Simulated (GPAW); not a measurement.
# S/Ir(110): work function by functional and basis, part 2 of 2

How far do functional and basis move the work function of S/Ir(110)?

GPAW 26.7.0; GPAW, PAW setups; slab in vacuum, relaxation (the session's first sound run).

So far, upper work function (eV): step 2 (relaxing the atoms, PBE, GPAW) 5.18; step 4 (self-consistent run: xc = "vdW-DF2", GPAW, PAW setups, GPAW) 5.53; step 5 (self-consistent run: xc = "revPBE") 5.09; step 6 (self-consistent run: xc = "LDA") 5.40; step 7 (self-consistent run: xc = "RPBE") 5.09.

## 8. OptPBE vdW: xc = "optPBE-vdW"

The same geometry under optPBE-vdW, to see how far the functional moves the levels against the vacuum (the van der Waals functionals take revPBE setups).

The input, run.py:

```python
import json
import numpy as np
from ase import Atoms
from gpaw import GPAW, PW

slab = Atoms(
    ['Ir', 'Ir', 'Ir', 'Ir', 'Ir', 'S'],
    positions=[
        [0.00000, 0.00000, 7.00000],
        [1.92000, 1.35765, 8.35765],
        [0.00000, 0.00000, 9.71529],
        [1.92000, 1.35765, 11.07400],
        [-0.00000, 0.00000, 12.45401],
        [1.92000, -0.00000, 13.86494]],
    cell=[[3.84, 0.0, 0.0], [0.0, 2.71529, 0.0], [0.0, 0.0, 21.15844]],
    pbc=[True, True, False])

slab.calc = GPAW(mode=PW(400), xc='optPBE-vdW', kpts={'size': (8, 12, 1), 'gamma': True},
                 occupations={'name': 'fermi-dirac', 'width': 0.1}, nbands='160%',
                 convergence={'density': 1e-05}, maxiter=200,
                 poissonsolver={'dipolelayer': 'xy'},
                 symmetry={'tolerance': 1e-3}, txt='slab.txt')
result = {}
energy = slab.get_potential_energy()
fermi = slab.calc.get_fermi_level()
v = slab.calc.get_electrostatic_potential().mean((0, 1)) - fermi
n = slab.calc.get_pseudo_density().mean((0, 1))
L = slab.cell[2, 2]
z = np.arange(len(v)) * L / len(v)
low, high = slab.positions[:, 2].min(), slab.positions[:, 2].max()
below, above = np.interp([low - 4.8, high + 4.8], z, v)
slopes = [np.interp(x, z, np.gradient(v, z)) for x in (low - 4.8, high + 4.8)]
eps = np.array([[slab.calc.get_eigenvalues(k, s) for k in range(len(slab.calc.get_ibz_k_points()))]
                for s in range(slab.calc.get_number_of_spins())]) - fermi
top, bottom = eps[eps < 0].max(), eps[eps > 0].min()
dipole = slab.get_dipole_moment()[2]
print(f'energy {energy:.4f} eV, Fermi level {fermi:.4f} eV, dipole {dipole:.5f} e A')
print(f'potential 4.8 A off the faces, from the Fermi level: lower {below:.4f} eV, upper {above:.4f} eV')
print(f'slope of the potential there: lower {slopes[0]:.5f}, upper {slopes[1]:.5f} eV/A')
print(f'nearest levels on the mesh: {top:.4f} and {bottom:.4f} eV')
print('magnetic moment', round(slab.get_magnetic_moment(), 3))
result.update(energy=energy, fermi=fermi, dipole=dipole, below=below, above=above, slopes=slopes, edges=[top, bottom],
              z=z.tolist(), v=v.tolist(), n=n.tolist(), positions=slab.positions.tolist(),
              forces=slab.get_forces(apply_constraint=False).tolist(), moments=slab.get_magnetic_moments().tolist())
json.dump(result, open('result.json', 'w'))
```

Command:

```bash
$ OMP_NUM_THREADS=1 OPENBLAS_NUM_THREADS=1 python run.py
```

Output:

```text
energy -135.4507 eV, Fermi level 2.0797 eV, dipole -0.00658 e A
potential 4.8 A off the faces, from the Fermi level: lower 5.2875 eV, upper 5.4029 eV
slope of the potential there: lower -0.00080, upper 0.00029 eV/A
nearest levels on the mesh: -0.0085 and 0.0080 eV
magnetic moment 0.0
```

Run time: 4.6 min. Hardware: 1 thread of Arm Neoverse V2, shared host; peak memory 0.48 GiB.

Numbers from this step:

* dipole along the normal: -0.006578 e·Å
* levels nearest the Fermi level on the mesh: -0.008544, 0.007981 eV from the Fermi level
* upper work function: 5.403 eV
* lower work function: 5.287 eV

The electrostatic potential energy of an electron (without an applied field's), less the Fermi level, planar mean oscillates, so the rows of the table below give means over windows of 1.4 Å about each position, cut where the curve ends. Its maxima inside the range that stand out by 2 % of the span (Å: eV): 7.7: -10.2, 9.1: -10.8, 10.4: -10.7, 11.8: -10.2, 13.3: -6.47. Its minima: 7.0: -17.6, 8.3: -18.8, 9.7: -18.9, 11.1: -18.7, 12.4: -18.4, 13.8: -15.6.

The electrostatic potential energy of an electron (without an applied field's), less the Fermi level, planar mean by z; means over each step:

| z (Å) | electrostatic potential energy of an electron (without an applied field's), less the Fermi level, planar mean (eV) |
| --- | --- |
| 0.70 | 5.30 |
| 2.10 | 5.29 |
| 3.50 | 5.28 |
| 4.90 | 4.93 |
| 6.30 | -4.57 |
| 7.70 | -14.3 |
| 9.10 | -14.9 |
| 10.50 | -14.8 |
| 11.90 | -14.3 |
| 13.30 | -11.2 |
| 14.70 | -0.174 |
| 16.10 | 5.31 |
| 17.50 | 5.40 |
| 18.90 | 5.40 |
| 20.30 | 5.40 |

The upper face's work function is 5.403 eV, against 5.176 eV in the first plane-wave PBE run at this geometry.

## 9. Real-space grid: mode = "fd"

A real-space grid is a second complete basis, so it checks the plane-wave result.

Changes to run.py since step 8:

```diff
@@ -3,3 +3,3 @@
 from ase import Atoms
-from gpaw import GPAW, PW
+from gpaw import GPAW
 
@@ -17,3 +17,3 @@
 
-slab.calc = GPAW(mode=PW(400), xc='optPBE-vdW', kpts={'size': (8, 12, 1), 'gamma': True},
+slab.calc = GPAW(mode='fd', h=0.18, xc='PBE', kpts={'size': (8, 12, 1), 'gamma': True},
                  occupations={'name': 'fermi-dirac', 'width': 0.1}, nbands='160%',
```

Output:

```text
energy -48.6954 eV, Fermi level -5.1367 eV, dipole -0.00436 e A
potential 4.8 A off the faces, from the Fermi level: lower 5.0988 eV, upper 5.1745 eV
slope of the potential there: lower -0.00044, upper 0.00008 eV/A
nearest levels on the mesh: -0.0024 and 0.0129 eV
magnetic moment 0.0
```

The job ended after 26 min (1 thread; peak memory 1.9 GiB).

This step gave:

```yaml
dipole_along_the_normal: -0.004357 e·Å
levels_nearest_the_fermi_level_on_the_mesh: -0.002448, 0.01290 eV from the Fermi level
upper_work_function: 5.175 eV
lower_work_function: 5.099 eV
```

The upper face's work function is 5.175 eV, against 5.176 eV in the first plane-wave PBE run at this geometry.

## 10. Atomic orbitals: mode = "lcao"

Atom-centred orbitals end a few angstrom from the surface, which tests how much the density's tail matters.

Changes to run.py since step 9:

```diff
@@ -17,4 +17,4 @@
 
-slab.calc = GPAW(mode='fd', h=0.18, xc='PBE', kpts={'size': (8, 12, 1), 'gamma': True},
-                 occupations={'name': 'fermi-dirac', 'width': 0.1}, nbands='160%',
+slab.calc = GPAW(mode='lcao', basis='dzp', h=0.18, xc='PBE', kpts={'size': (8, 12, 1), 'gamma': True},
+                 occupations={'name': 'fermi-dirac', 'width': 0.1}, nbands='120%',
                  convergence={'density': 1e-05}, maxiter=200,
```

Output:

```text
energy -46.6426 eV, Fermi level -5.1475 eV, dipole -0.00298 e A
potential 4.8 A off the faces, from the Fermi level: lower 5.1216 eV, upper 5.1734 eV
slope of the potential there: lower -0.00023, upper 0.00000 eV/A
nearest levels on the mesh: -0.0037 and 0.0095 eV
magnetic moment 0.0
```

Run time: 23 min. Hardware: 1 thread; peak memory 0.48 GiB.

This step gave:

```yaml
dipole_along_the_normal: -0.002980 e·Å
levels_nearest_the_fermi_level_on_the_mesh: -0.003748, 0.009541 eV from the Fermi level
upper_work_function: 5.173 eV
lower_work_function: 5.122 eV
```

The electrostatic potential energy of an electron (without an applied field's), less the Fermi level, planar mean oscillates, so the rows of the table below give means over windows of 1.37 Å about each position, cut where the curve ends. Its maxima inside the range that stand out by 2 % of the span (Å: eV): 7.7: -10.3, 9.0: -10.9, 10.4: -10.8, 11.8: -10.3, 13.2: -6.49. Its minima: 7.0: -17.7, 8.4: -19.1, 9.8: -19.0, 11.0: -18.9, 12.4: -18.5, 13.9: -15.7.

Table of electrostatic potential energy of an electron (without an applied field's), less the Fermi level, planar mean by z; means over each step:

| z (Å) | electrostatic potential energy of an electron (without an applied field's), less the Fermi level, planar mean (eV) |
| --- | --- |
| 0.69 | 5.12 |
| 2.06 | 5.12 |
| 3.43 | 5.11 |
| 4.79 | 4.90 |
| 6.17 | -2.47 |
| 7.54 | -14.2 |
| 8.91 | -15.0 |
| 10.28 | -14.9 |
| 11.65 | -14.5 |
| 13.02 | -11.8 |
| 14.39 | -4.62 |
| 15.76 | 4.98 |
| 17.12 | 5.17 |
| 18.50 | 5.17 |
| 19.86 | 5.17 |

The upper face's work function is 5.173 eV, against 5.176 eV in the first plane-wave PBE run at this geometry.

## 11. All levels side by side

Times are for 1 thread of Arm Neoverse V2, shared host. Results by setting:

| no. | run | upper work function (eV) | lower work function (eV) | time | memory (GiB) |
| --- | --- | --- | --- | --- | --- |
| 1 | pw | 5.176 | 5.099 | 4.5 min | 0.35 |
| 2 | vdW DF2 | 5.531 | 5.435 | 4.8 min | 0.48 |
| 3 | revPBE | 5.089 | 4.961 | 4.7 min | 0.35 |
| 4 | LDA | 5.400 | 5.451 | 4.5 min | 0.35 |
| 5 | RPBE | 5.094 | 4.944 | 4.5 min | 0.35 |
| 6 | optPBE vdW | 5.403 | 5.287 | 4.6 min | 0.48 |
| 7 | fd | 5.175 | 5.099 | 26 min | 1.9 |
| 8 | lcao | 5.173 | 5.122 | 23 min | 0.48 |

## 12. Side by side

Results and costs are gathered.

This step: comparison of work functions, dipole and cost (GPAW 26.7.0).

Ladder, by row:

| step | code | work function, upper (eV) | work function, lower (eV) | dipole (e Å) | wall time (s) | peak memory (GiB) | threads |
| --- | --- | --- | --- | --- | --- | --- | --- |
| pw | GPAW | 5.176 | 5.099 | -0.004413 | 270.9 | 0.35 | 1 |
| vdW-DF2 | GPAW | 5.531 | 5.435 | -0.005447 | 287.3 | 0.48 | 1 |
| revPBE | GPAW | 5.089 | 4.961 | -0.007289 | 281 | 0.35 | 1 |
| LDA | GPAW | 5.4 | 5.451 | 0.002984 | 268.4 | 0.35 | 1 |
| RPBE | GPAW | 5.094 | 4.944 | -0.008587 | 270.6 | 0.35 | 1 |
| optPBE-vdW | GPAW | 5.403 | 5.287 | -0.006578 | 276.1 | 0.48 | 1 |
| fd | GPAW | 5.175 | 5.099 | -0.004357 | 1585 | 1.95 | 1 |
| lcao | GPAW | 5.173 | 5.122 | -0.00298 | 1358 | 0.48 | 1 |

## 13. A changed run

One more run, with changed settings.

This step: GPAW, PAW setups; slab in vacuum (GPAW 26.7.0).

Changes to run.py since step 10:

```diff
@@ -3,3 +3,3 @@
 from ase import Atoms
-from gpaw import GPAW
+from gpaw import GPAW, PW
 
@@ -17,5 +17,5 @@
 
-slab.calc = GPAW(mode='lcao', basis='dzp', h=0.18, xc='PBE', kpts={'size': (8, 12, 1), 'gamma': True},
-                 occupations={'name': 'fermi-dirac', 'width': 0.1}, nbands='120%',
-                 convergence={'density': 1e-05}, maxiter=200,
+slab.calc = GPAW(mode=PW(400), xc='PBE', kpts={'size': (8, 12, 1), 'gamma': True},
+                 occupations={'name': 'fermi-dirac', 'width': 0.1}, nbands='80%',
+                 convergence={'density': 1e-05}, maxiter=100,
                  poissonsolver={'dipolelayer': 'xy'},
```

Output:

```text
ValueError: Too few bands!  Electrons: 81.0, bands: 80%
```

It took 0.69 s on 1 thread; peak memory 0.1 GiB.

The run ended with an error.

The program's message: “ValueError: Too few bands! Electrons: 81.0, bands: 80%”

The change that led to it: nbands = "80 % of the filled bands".

## 14. Results

* work function, upper and lower face: 5.176 and 5.099 eV
* dipole along the normal: -0.00441 e Å

With plane waves and PBE the work function is 5.18 eV on the upper face and 5.10 eV on the lower. The two faces differ by 0.078 eV, the step that the slab's dipole makes (e p/(ε0 A) gives 0.077 eV), so the dipole layer is needed. Over the sound runs of the table the upper face's work function spans 5.089 (revPBE) to 5.531 eV (vdW-DF2). The cell of 10.4 Å² holds one S, started on one chosen site; other sites and coverages weren't tried. The in-plane lattice was kept as typed, which isn't the functional's own and leaves some strain; spin-orbit coupling and temperature are left out.

[Logs are printed without paths, hosts, clocks, repeated set-up lines and the standing remarks that a program may print on its own settings, such as how far it seeks lower states.]

[Hosts, paths, dates, database ids (printed as entryN), source tags and the programs' standing remarks are cut or masked in the printed files.]
